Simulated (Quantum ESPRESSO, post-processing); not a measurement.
# LiMgBr3 (cubic perovskite type): gap and tunnelling decay against the lattice constant, part 4 of 4

Wanted: energy, gap and decay constants of LiMgBr3 (cubic perovskite type) over a range of lattice constants.

Quantum ESPRESSO 7.5; plane-wave DFT, PBE, GBRV ultrasoft pseudopotentials.

So far. Step 6 (Self-consistent run, a = 5.128 Å): The run needed 8 iterations to bring the estimated error under 1e-09 Ry.

The structure was built from a prototype and need not be the compound's stable phase.

## (10) Self-consistent run, a = 5.436 Å

File a4.scf.in:

```
&control
  prefix = 'a4.scf'
  outdir = './out'
  pseudo_dir = './pseudo'
  calculation = 'scf'
  tprnfor = .true.
/
&system
  ibrav = 0
  nat = 5
  ntyp = 3
  ecutwfc = 40
  ecutrho = 200
  occupations = 'fixed'
  nbnd = 21
/
&electrons
  conv_thr = 1e-09
  mixing_beta = 0.6
  electron_maxstep = 120
/
ATOMIC_SPECIES
  Li  6.9400  li_pbe_v1.4.uspp.F.UPF
  Br  79.9040  br_pbe_v1.4.uspp.F.UPF
  Mg  24.3050  mg_pbe_v1.4.uspp.F.UPF
CELL_PARAMETERS angstrom
  5.43600000000000 0.00000000000000 0.00000000000000
  0.00000000000000 5.43600000000000 0.00000000000000
  0.00000000000000 0.00000000000000 5.43600000000000
ATOMIC_POSITIONS crystal
  Li  0.000000000000 0.000000000000 0.000000000000
  Br  0.500000000000 0.500000000000 0.000000000000
  Mg  0.500000000000 0.500000000000 0.500000000000
  Br  0.500000000000 0.000000000000 0.500000000000
  Br  0.000000000000 0.500000000000 0.500000000000
K_POINTS automatic
  6 6 6 0 0 0
```

The run is started by

```
OMP_NUM_THREADS=1 mpirun -n 4 pw.x -nk 4 -in a4.scf.in > a4.scf.out
```

The log of the run:

```text
[banner, memory and clock lines left out]
Program PWSCF v.7.5 starts
[...]
Message from routine setup:
[...]
number of electrons       =        34.00
     number of Kohn-Sham states=           21
     kinetic-energy cutoff     =      40.0000  Ry
     charge density cutoff     =     200.0000  Ry
[...]
number of k points=    20
[...]
Dense  grid:    51867 G-vectors     FFT dimensions: (  48,  48,  48)
[...]
Starting wfcs are   22 randomized atomic wfcs
[...]
estimated scf accuracy    <       0.21632318 Ry
[...]
estimated scf accuracy    <       0.01167263 Ry
[...]
estimated scf accuracy    <       0.00107087 Ry
[...]
estimated scf accuracy    <       0.00004303 Ry
[...]
estimated scf accuracy    <       0.00000146 Ry
[...]
estimated scf accuracy    <       0.00000004 Ry
[...]
estimated scf accuracy    <          3.7E-09 Ry
[...]
estimated scf accuracy    <          1.4E-09 Ry
[...]
highest occupied, lowest unoccupied level (ev):     0.9880    3.4624
!    total energy              =    -280.78591214 Ry
     estimated scf accuracy    <          3.3E-12 Ry
[...]
one-electron contribution =    -165.67712983 Ry
     hartree contribution      =      86.74494660 Ry
     xc contribution           =     -98.72307495 Ry
     ewald contribution        =    -103.13065396 Ry
     convergence has been achieved in   9 iterations
[...]
Total force =     0.000000     Total SCF correction =     0.000000
[...]
```

Wall time 6.4 s (4 MPI ranks of AMD EPYC 9R45, shared host); peak memory 0.42 GiB; 25 s of CPU time.

This step gave:

```
free energy                          : -3820.2870 eV
valence top, on the run's zero       : 0.9880 eV
conduction bottom, on the run's zero : 3.462 eV
gap by band count                    : 2.474 eV
```

## (11) Complex band structure, a = 5.436 Å

File a4.cbs.in:

```
&inputcond
  outdir = './out'
  prefixl = 'a4.scf'
  band_file = 'a4.cbs'
  ikind = 0
  ewind = 4.0
  epsproj = 1e-05
  nz1 = 7
  energy0 = 5.98
  denergy = -0.23
/
3
  0.00000000 0.00000000 1.00000000
  0.50000000 0.00000000 1.00000000
  0.50000000 0.50000000 1.00000000
31
```

The run is started by

```
OMP_NUM_THREADS=1 mpirun -n 4 pwcond.x -in a4.cbs.in > a4.cbs.out
```

The log of the run:

```text
[banner, memory and clock lines left out]
Program PWCOND v.7.5 starts
[citation notice left out]

[...]
./out/a4.scf.save/

     IMPORTANT: XC functional enforced from input :
     Exchange-correlation= PBE
                           (   1   4   3   4   0   0   0)
     Any further DFT definition will be discarded
     Please, verify this is what you really want

     Reading collected, re-writing distributed wavefunctions

===== INPUT FILE containing the left lead =====

     GEOMETRY:

     lattice parameter (alat)  =      10.2726  a.u.
[...]
Right moving states:
   k1(2pi/a)   k2(2pi/a)   E-Ef (eV)
   0.1397580  -0.0000000  -0.6900000
   0.1397580  -0.0000000  -0.6900000
 Left moving states:
   k1(2pi/a)   k2(2pi/a)   E-Ef (eV)
  -0.1397580  -0.0000000  -0.6900000
  -0.1397580  -0.0000000  -0.6900000

---  E-Ef =   -0.9200000  k =    0.5000000   0.5000000
---  ie =         31  ik =          3
 Nchannels of the left tip =            2
 Right moving states:
   k1(2pi/a)   k2(2pi/a)   E-Ef (eV)
   0.0673837  -0.0000000  -0.9200000
   0.0673837  -0.0000000  -0.9200000
 Left moving states:
   k1(2pi/a)   k2(2pi/a)   E-Ef (eV)
  -0.0673837  -0.0000000  -0.9200000
  -0.0673837  -0.0000000  -0.9200000

[...]
```

It took 2.7 min on 4 MPI ranks; peak memory 0.46 GiB; 11 min of CPU time.

Read from the output:

| Item | Value |
| --- | --- |
| peak of the smallest κ at the zone centre | 0.239 Å⁻¹ |
| peak of the smallest κ at (1/2, 0) | 0.459 Å⁻¹ |
| peak of the smallest κ at (1/2, 1/2) | 0.437 Å⁻¹ |

K across = (0, 0) in the cell's reciprocal vectors; values within 0.0025 1/Å of each other count once, columns are sorted by size at each energy, a dash where no further value was kept. The Im kz of the slowest decaying states by energy, zero at the highest filled level of the SCF mesh:

```
energy (eV)  decay 1 (Å⁻¹)  decay 2 (Å⁻¹)  decay 3 (Å⁻¹)
      -0.92          0.179          0.609          0.727
      -0.69          0.089          0.093          0.471
      -0.46          0.063          0.137           0.35
      -0.23          0.151          0.285          0.436
       0.00          0.192          0.353          0.486
       0.23          0.216          0.399           0.52
       0.46          0.231          0.433          0.543
       0.69          0.238           0.46          0.526
       0.92          0.239          0.481          0.508
       1.15          0.235          0.488          0.498
       1.38          0.226          0.465          0.512
       1.61           0.21           0.44          0.522
       1.84          0.188          0.412           0.53
       2.07          0.156           0.38          0.536
       2.30          0.106          0.343          0.539
       2.76          0.242          0.542          0.574
       2.99          0.163           0.54          0.567
       3.22          0.538          0.559           0.79
       3.45          0.534          0.549          0.774
       3.68          0.529          0.539          0.755
       3.91          0.522          0.526          0.735
       4.14          0.513          0.713          0.959
       4.37          0.499          0.506          0.689
       4.60          0.483          0.495          0.662
       4.83          0.023          0.091          0.465
       5.06          0.124          0.447          0.471
       5.29          0.145          0.426          0.456
       5.52          0.158          0.403          0.441
       5.75          0.166          0.377          0.423
       5.98          0.169          0.349          0.404
```

## (12) The series side by side

Energy, gap and decay by lattice constant:

| a (Å) | energy over the lowest (eV a cell) | gap on the mesh (eV) | slowest κ at mid-gap (1/Å) | at k across | peak of κ at the zone centre (1/Å) |
| --- | --- | --- | --- | --- | --- |
| 4.821 | 1.170 | 2.61 | 0.292 | the zone centre | 0.293 |
| 4.975 | 0.475 | 2.81 | 0.280 | the zone centre | 0.280 |
| 5.128 | 0.114 | 2.95 | 0.263 | the zone centre | 0.266 |
| 5.282 | 0.000 | 2.81 | 0.245 | the zone centre | 0.252 |
| 5.436 | 0.073 | 2.47 | 0.232 | the zone centre | 0.239 |

## (13) The arithmetic

Through 10 Å of barrier T ∝ exp(−2κd) is exp(−20 × 0.292) = 0.0029 at a = 4.821 Å and exp(−20 × 0.232) = 0.0097 at 5.436 Å, interfaces aside.

## (14) Results

```
lattice constant of least energy              : 5.292 Å
at a = 4.821 Å: gap, slowest decay at mid-gap : 2.61 eV, 0.292 1/Å
at a = 4.975 Å: gap, slowest decay at mid-gap : 2.81 eV, 0.280 1/Å
at a = 5.128 Å: gap, slowest decay at mid-gap : 2.95 eV, 0.263 1/Å
at a = 5.282 Å: gap, slowest decay at mid-gap : 2.81 eV, 0.245 1/Å
at a = 5.436 Å: gap, slowest decay at mid-gap : 2.47 eV, 0.232 1/Å
```

**Reading.** At a = 5.282 Å, the point nearest the energy minimum, the gap is 2.81 eV and the slowest state decays with κ = 0.245 1/Å at mid-gap (PBE, GBRV ultrasoft). A third-order Birch-Murnaghan fit puts the least energy at a = 5.292 Å. As the lattice grows from 4.82 to 5.44 Å the gap changes direction (2.61 to 2.47 eV) and the slowest decay at mid-gap falls (0.292 to 0.232 1/Å). Of the three points across the current, the slowest decay belongs to the zone centre throughout. In a two-band model κ at mid-gap is 0.5123 √(m* E_g/4) with m* in electron masses; the values here ask for m* of 0.33 to 0.50, while κ/E_g runs from 0.087 to 0.112 1/(Å eV). κ at mid-gap is interpolated between grid points. Where the gap is indirect this mass is a fitting number, not a band mass. The cubic structure is imposed; its stability was not tested, and many such compounds tilt or take other structures. Only three points across the current were solved, and the gap is that of the SCF mesh. A semilocal gap is too small, and so are decay constants deep inside it. Spin-orbit coupling is left out; depending on the atoms that carry the levels of interest, it can split and shift them by tens to hundreds of meV.

[Logs are printed without paths, hosts, clocks, repeated set-up lines and the standing remarks that a program may print on its own settings, such as how far it seeks lower states.]

[Hosts, paths, dates, database ids (printed as entryN), source tags and the programs' standing remarks are cut or masked in the printed files.]

[Maps of the electrostatic potential energy from the unnamed code leave out the sawtooth potential of an applied field or a dipole correction, so their vacuum need not be flat; planar profiles and work functions include it.]
